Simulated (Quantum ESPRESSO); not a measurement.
## A self-consistent single point of Be (P6_3/mmc, 2 atoms in the cell) with Quantum ESPRESSO

Method: PBE, GBRV 1.5 ultrasoft (PBE) pseudopotentials (plane waves; Quantum ESPRESSO).

This input was run:

```fortran
&control
  calculation = 'scf',
  prefix = 'be',
  outdir = './work',
  pseudo_dir = './',
  tprnfor = .true.,
  tstress = .true.,
/
&system
  ibrav = 0,
  nat = 2,
  ntyp = 1,
  ecutwfc = 40,
  ecutrho = 200,
  occupations = 'smearing',
  smearing = 'fermi-dirac',
  degauss = 0.0073499,
/
&electrons
  conv_thr = 1.0e-11,
  mixing_beta = 0.4,
/
ATOMIC_SPECIES
Be     9.0122  be_pbe_v1.4.uspp.F.UPF
CELL_PARAMETERS angstrom
   1.13927495    -1.97328209     0.00000000
   1.13927495     1.97328209     0.00000000
   0.00000000     0.00000000     3.56210000
ATOMIC_POSITIONS angstrom
Be    1.13927495    0.65776070    0.89052500
Be    1.13927495   -0.65776070    2.67157500
K_POINTS automatic
16 16 9  0 0 0
```

Output (repeated stretches shortened):

```
     Message from routine setup:
     using ibrav=0 with symmetry is DISCOURAGED, use correct ibrav instead
     G-vector sticks info
     --------------------
     sticks:   dense  smooth     PW     G-vecs:    dense   smooth      PW
     Sum         253     199     61                 5155     3681     699

     bravais-lattice index     =            0
     lattice parameter (alat)  =       4.3058  a.u.
     unit-cell volume          =     108.0813 (a.u.)^3
     number of atoms/cell      =            2
     number of atomic types    =            1
     number of electrons       =         8.00
     number of Kohn-Sham states=            8
     kinetic-energy cutoff     =      40.0000  Ry
     charge density cutoff     =     200.0000  Ry
     scf convergence threshold =      1.0E-11
     mixing beta               =       0.4000
     number of iterations used =            8  plain     mixing
     Exchange-correlation=  SLA  PW   PBX  PBC
                           (   1   4   3   4   0   0   0)

     crystal axes: (cart. coord. in units of alat)
               a(1) = (   0.500000  -0.866025   0.000000 )
               a(2) = (   0.500000   0.866025   0.000000 )
               a(3) = (   0.000000   0.000000   1.563319 )

     reciprocal axes: (cart. coord. in units 2 pi/alat)
               b(1) = (  1.000000 -0.577350  0.000000 )
               b(2) = (  1.000000  0.577350 -0.000000 )
               b(3) = ( -0.000000  0.000000  0.639665 )

     ./be_pbe_v1.4.uspp.F.UPF
     Pseudo is Ultrasoft, Zval =  4.0
     Using radial grid of  769 points,  6 beta functions with:
     Q(r) pseudized with 10 coefficients,  rinner =    1.000   1.000   1.000
                                                       1.000   1.000

     atomic species   valence    mass     pseudopotential
     Be                4.00     9.01220     Be( 1.00)

     24 Sym. Ops., with inversion, found (12 have fractional translation)

   Cartesian axes

     site n.     atom                  positions (alat units)
         1        Be     tau(   1) = (   0.5000000   0.2886751   0.3908297  )
         2        Be     tau(   2) = (   0.5000000  -0.2886751   1.1724891  )

     number of k points=   150  Fermi-Dirac smearing, width (Ry)=  0.0073

     Number of k-points >= 100: set verbosity='high' to print them.

     Dense  grid:     5155 G-vectors     FFT dimensions: (  20,  20,  32)

     Smooth grid:     3681 G-vectors     FFT dimensions: (  18,  18,  30)

     Initial potential from superposition of free atoms

     starting charge       7.9997, renormalised to       8.0000

     Self-consistent Calculation

     iteration #  1     ecut=    40.00 Ry     beta= 0.40
     Davidson diagonalization with overlap
     ethr =  1.00E-02,  avg # of iterations =  2.4

     Threshold (ethr) on eigenvalues was too large:
     Diagonalizing with lowered threshold

     Davidson diagonalization with overlap
     ethr =  2.83E-05,  avg # of iterations =  3.4

     total energy              =     -56.49307580 Ry
     estimated scf accuracy    <       0.00229583 Ry

     iteration #  2     ecut=    40.00 Ry     beta= 0.40
     Davidson diagonalization with overlap
     ethr =  2.87E-05,  avg # of iterations =  1.0

     total energy              =     -56.49295921 Ry
     estimated scf accuracy    <       0.00075927 Ry

     iteration #  3     ecut=    40.00 Ry     beta= 0.40
     Davidson diagonalization with overlap
     ethr =  9.49E-06,  avg # of iterations =  1.0

     total energy              =     -56.49297508 Ry
     estimated scf accuracy    <       0.00000056 Ry

   [... 2 blocks of this kind left out ...]

     iteration #  6     ecut=    40.00 Ry     beta= 0.40
     Davidson diagonalization with overlap
     ethr =  2.47E-12,  avg # of iterations =  1.9

     total energy              =     -56.49297560 Ry
     estimated scf accuracy    <          1.0E-11 Ry

     iteration #  7     ecut=    40.00 Ry     beta= 0.40
     Davidson diagonalization with overlap
     ethr =  1.29E-13,  avg # of iterations =  2.0

     End of self-consistent calculation

     Number of k-points >= 100: set verbosity='high' to print the bands.

     the Fermi energy is     8.5648 ev

!    total energy              =     -56.49297560 Ry
     estimated scf accuracy    <          1.1E-13 Ry
     smearing contrib. (-TS)   =      -0.00022413 Ry
     internal energy E=F+TS    =     -56.49275147 Ry

     The total energy is F=E-TS. E is the sum of the following terms:
     one-electron contribution =     -31.09751563 Ry
     hartree contribution      =       9.23847478 Ry
     xc contribution           =     -10.19488196 Ry
     ewald contribution        =     -24.43882866 Ry

     convergence has been achieved in   7 iterations

     Forces acting on atoms (cartesian axes, Ry/au):

     atom    1 type  1   force =     0.00000000    0.00000000    0.00000000
     atom    2 type  1   force =     0.00000000   -0.00000000    0.00000000

     Total force =     0.000000     Total SCF correction =     0.000000

          total   stress  (Ry/bohr**3)                   (kbar)     P=      -15.27
  -0.00013780  -0.00000000   0.00000000          -20.27       -0.00        0.00
   0.00000000  -0.00013780   0.00000000            0.00      -20.27        0.00
   0.00000000   0.00000000  -0.00003578            0.00        0.00       -5.26

   JOB DONE.
```

The run converged in 7 iterations.

The starting cell has typed, rounded lattice constants, without a prior relaxation at this level. Its lattice was rescaled by up to half a per cent.
